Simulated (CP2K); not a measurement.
CP2K 2026.2, DFT, PBE, Gaussian and plane waves, DZVP-MOLOPT bases, GTH-PBE potentials: cubic fluorite HfO2, atoms displaced (Hf32O64), 96 atoms. Basis and mesh were picked for this test and aren't claimed converged.

cell: 10.16, 10.16, 10.16 Å; 90, 90, 90°
distance to the nearest atom: 2.09 to 2.20 Å
SCF method: orbital transformation (no DIAGONALIZATION or MIXING section)
task: scf
basis: Hf=DZVP-MOLOPT-SR-GTH-q12 O=DZVP-MOLOPT-SR-GTH-q6
GLOBAL/RUN_TYPE: ENERGY_FORCE
GLOBAL/PRINT_LEVEL: LOW
QS/METHOD: GPW
QS/EPS_DEFAULT: 1e-12
MGRID/CUTOFF: 400 Ry
MGRID/REL_CUTOFF: 50 Ry
SCF/SCF_GUESS: ATOMIC
SCF/EPS_SCF: 1e-06
SCF/OUTER_SCF/EPS_SCF: 1e-06
GLOBAL/PREFERRED_DIAG_LIBRARY: ELPA (default)
SCF/OT/ALGORITHM: STRICT (default)
SCF/OT/N_HISTORY_VEC: 7 (default)
MGRID/NGRIDS: 4 (default)
basis functions: 1664

Hardware: AMD EPYC (Zen 5), 96 cores on 1 socket, no SMT, 12 L3 cache groups; 94 cores' worth of CPU time may be used.

Each time is the median wall time of two to five repeats, run one at a time on the otherwise empty machine; start-up is included. Processes are pinned to neighbouring cores unless said otherwise. The build: conda-forge: MPICH, OpenMP, OpenBLAS, FFTW, ScaLAPACK, ELPA, COSMA, DBCSR on BLAS; another build can shift the numbers. Scratch files lie in a memory file system.

All on 48 ranks. Base settings, kept where nothing else is said: SCF/MAX_SCF = 25, SCF/OT/MINIMIZER = DIIS, SCF/OT/PRECONDITIONER = FULL_SINGLE_INVERSE, SCF/OUTER_SCF/MAX_SCF = 12. The settings tried:
- the base settings
- SCF/OT/MINIMIZER = BROYDEN
- SCF/OT/PRECONDITIONER = FULL_KINETIC
- SCF/OT/PRECONDITIONER = FULL_SINGLE
- SCF/OT/MINIMIZER = CG, SCF/OT/PRECONDITIONER = FULL_ALL
- SCF/MAX_SCF = 10, SCF/OUTER_SCF/MAX_SCF = 30
- SCF/OT/PRECONDITIONER = FULL_S_INVERSE
- SCF/OT/MINIMIZER = CG

Which of them ends in the fewest SCF steps (line-search steps included), and which in the least time?

Fewest SCF steps (line-search steps included): SCF/MAX_SCF = 10, SCF/OUTER_SCF/MAX_SCF = 30 (35). Shortest time: SCF/MAX_SCF = 10, SCF/OUTER_SCF/MAX_SCF = 30, 14 s. All converged.

```csv
setting,SCF steps (line-search steps included),wall time
"SCF/MAX_SCF = 10, SCF/OUTER_SCF/MAX_SCF = 30",35,14 s
the base settings,42,16 s
"SCF/OT/MINIMIZER = CG, SCF/OT/PRECONDITIONER = FULL_ALL",58,17 s
SCF/OT/MINIMIZER = BROYDEN,47,18 s
SCF/OT/PRECONDITIONER = FULL_KINETIC,56,21 s
SCF/OT/MINIMIZER = CG,76,21 s
SCF/OT/PRECONDITIONER = FULL_SINGLE,63,23 s
SCF/OT/PRECONDITIONER = FULL_S_INVERSE,104,35 s
```

6 planned settings were not run, for want of time.
